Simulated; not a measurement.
Space group Pm-3m (No. 221); a = 3.1610 Å, b = 3.1610 Å, c = 3.1610 Å, α = 90.00°, β = 90.00°, γ = 90.00°

```json
[
 {"atom": "Sn", "site": "1a", "symmetry": "m-3m", "x": "0.0000", "y": "0.0000", "z": "0.0000"},
 {"atom": "Co", "site": "1b", "symmetry": "m-3m", "x": "0.5000", "y": "0.5000", "z": "0.5000"}
]
```

Question: How many optical modes are there at Γ, of which symmetry, and which show in IR and Raman spectra?

Answer: Point group m-3m, 2 atoms in the primitive cell, 6 modes. Γ = 2T1u. Acoustic: T1u. IR active: T1u. Raman active: none. Silent: none. (Labels as in phonopy's character tables, standard setting.)

Question: State what symmetry allows for the dielectric, piezoelectric and elastic tensors.

Answer: 
- Point group: m-3m
- Centre of inversion: yes
- Chiral (Sohncke) group: no
- Spontaneous polarisation: forbidden
- Dielectric tensor: 1 independent; non-zero ε11, ε22, ε33
- Piezoelectric tensor: all zero
- Elastic tensor: 3 independent; non-zero C11, C12, C13, C22, C23, C33, C44, C55, C66

(Cartesian frame: a along x, b in the xy plane; Voigt indices.)

Relaxed structure: PBE, magnetic, in a state not proven the lowest, no dispersion term. The cell is a decorated prototype, which may or may not be a known phase. Analysis: spglib and pymatgen, 0.01 Å.
